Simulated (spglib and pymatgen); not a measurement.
A powder of Sb2O3 is cubic.

Simulated powder pattern, Fe Kα, λ = 1.93735 Å (kinematic, ideal powder, no thermal factors, no anomalous dispersion; the 18 strongest lines at most, above 1 %, up to 2θ = 90°):

| 2θ (°) | I/Imax (%) |
|---|---|
| 17.20 | 15 |
| 34.80 | 100 |
| 40.40 | 36 |
| 44.21 | 8.8 |
| 50.04 | 1.5 |
| 53.30 | 2.8 |
| 58.46 | 36 |
| 61.42 | 1.5 |
| 69.87 | 37 |
| 73.47 | 11 |
| 76.12 | 7.1 |
| 83.07 | 4.2 |
| 87.36 | 5.5 |
| 89.92 | 5.6 |

Q: Assign Miller indices and find the cell.

A: With 1/d² = (h² + k² + l²)/a², the values of sin²θ stand in the ratios 3 : 12 : 16 : 19 : 24 : 27 : 32 : 35 : 44 : 48 : 51 : 59 : 64 : 67. Centring F, a = 11.2208 Å, b = 11.2208 Å, c = 11.2208 Å, α = 90.00°, β = 90.00°, γ = 90.00°. Lines: 17.20° (111), 34.80° (222), 40.40° (400), 44.21° (331), 50.04° (422), 53.30° (511)+(333), 58.46° (440), 61.42° (531), 69.87° (622), 73.47° (444), 76.12° (551)+(711), 83.07° (731)+(553), 87.36° (800), 89.92° (733). The structure behind the pattern has space group Fd-3m, origin choice 1 (No. 227); the lines alone need not fix it.

The structure is the DFT-relaxed one (GGA, GGA+U or r2SCAN) of Materials Project entry mp-1999. By spglib and pymatgen, symprec 0.01 Å.
